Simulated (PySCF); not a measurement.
Gas-phase reaction: 3 HF + 2 C₃H₆ (propylene) ⇌ 3 C₂H₅F

Energies from PySCF (xtb for GFN2), thermal terms from the rigid-rotor harmonic-oscillator model, ideal gas at 1 bar. † marks an energy on the PBE0/def2-TZVP geometry and frequencies; other levels use their own. MP2 and CCSD(T) freeze the core. All species are closed-shell singlets. MP2 isn't extrapolated to the basis-set limit; its ΔH°(298 K) is -84.4 kJ in def2-SVP and -35.2 kJ in def2-TZVPP. CCSD(T) isn't extrapolated to the basis-set limit; its ΔH°(298 K) is -89.9 kJ in def2-SVP and -46.2 kJ in def2-TZVPP. The harmonic model lacks anharmonicity and excited electronic states, which grow with temperature; levels with a mode under 35 cm⁻¹ are left out. Internal rotation in C₃H₆ (propylene), C₂H₅F is treated as a harmonic vibration of one conformer, which makes the entropy rough.

```json
[
 {"level": "BLYP/def2-TZVP†", "ΔE electronic, kJ": "-92", "ΔH°(298 K), kJ": "-64", "ΔS°(298 K), J/K": "-259", "ΔG°(2000 K), kJ": "484"},
 {"level": "CCSD(T)/def2-SVP†", "ΔE electronic, kJ": "-118", "ΔH°(298 K), kJ": "-90", "ΔS°(298 K), J/K": "-259", "ΔG°(2000 K), kJ": "457"},
 {"level": "GFN2-xTB", "ΔE electronic, kJ": "-335", "ΔH°(298 K), kJ": "-305", "ΔS°(298 K), J/K": "-258", "ΔG°(2000 K), kJ": "237"},
 {"level": "MP2/def2-SVP†", "ΔE electronic, kJ": "-113", "ΔH°(298 K), kJ": "-84", "ΔS°(298 K), J/K": "-259", "ΔG°(2000 K), kJ": "463"},
 {"level": "PBE/def2-SVP", "ΔE electronic, kJ": "-196", "ΔH°(298 K), kJ": "-168", "ΔS°(298 K), J/K": "-260", "ΔG°(2000 K), kJ": "381"},
 {"level": "PBE/def2-TZVP†", "ΔE electronic, kJ": "-119", "ΔH°(298 K), kJ": "-91", "ΔS°(298 K), J/K": "-259", "ΔG°(2000 K), kJ": "456"},
 {"level": "PBE0/def2-QZVP†", "ΔE electronic, kJ": "-109", "ΔH°(298 K), kJ": "-81", "ΔS°(298 K), J/K": "-259", "ΔG°(2000 K), kJ": "467"},
 {"level": "PBE0/def2-SVP†", "ΔE electronic, kJ": "-189", "ΔH°(298 K), kJ": "-161", "ΔS°(298 K), J/K": "-259", "ΔG°(2000 K), kJ": "387"},
 {"level": "LDA/def2-TZVP†", "ΔE electronic, kJ": "-176", "ΔH°(298 K), kJ": "-148", "ΔS°(298 K), J/K": "-259", "ΔG°(2000 K), kJ": "399"},
 {"level": "ωB97X-V/def2-TZVP†", "ΔE electronic, kJ": "-147", "ΔH°(298 K), kJ": "-119", "ΔS°(298 K), J/K": "-259", "ΔG°(2000 K), kJ": "429"}
]
```
ΔH° is lowest at GFN2-xTB and highest at BLYP/def2-TZVP†. No reference value is set beside these.
